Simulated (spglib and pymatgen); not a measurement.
Rb$_{3}$MnBr$_{5}$ structure problem

```cif
data_Br20Mn4Rb12
_chemical_formula_sum 'Rb12 Mn4 Br20'
_space_group_name_H-M_alt 'I4/mcm'
_space_group_IT_number 140
_space_group_name_Hall '-I 4 2c'
_cell_length_a 9.25755
_cell_length_b 9.25755
_cell_length_c 15.19984
_cell_angle_alpha 90.000
_cell_angle_beta 90.000
_cell_angle_gamma 90.000
loop_
_atom_site_label
_atom_site_type_symbol
_atom_site_symmetry_multiplicity
_atom_site_Wyckoff_symbol
_atom_site_fract_x
_atom_site_fract_y
_atom_site_fract_z
_atom_site_occupancy
Rb1 Rb 4 a 0.00000 0.00000 0.25000 1
Rb2 Rb 8 h 0.15896 0.34104 0.00000 1
Mn1 Mn 4 b 0.00000 0.50000 0.25000 1
Br1 Br 16 l 0.35057 0.14943 0.14981 1
Br2 Br 4 c 0.00000 0.00000 0.00000 1
```

Question: With the formal charges Rb +1, Mn +2, Br -1, give the electrostatic site potentials and the Ewald energy per formula unit.

Answer: Ewald energy -46.70 eV per Rb3MnBr5 (-4506 kJ/mol). Potentials: Rb (4a) -6.99 V, Rb (8h) -7.57 V, Mn (4b) -15.22 V, Br (16l) 8.77 V, Br (4c) 5.75 V (zero of potential: the cell average). This is the point-charge term alone, without repulsion, polarisation or covalency.

Coordinates from mp-1209364 of the Materials Project (computed, not measured). Worked out with spglib and pymatgen to 0.01 Å.
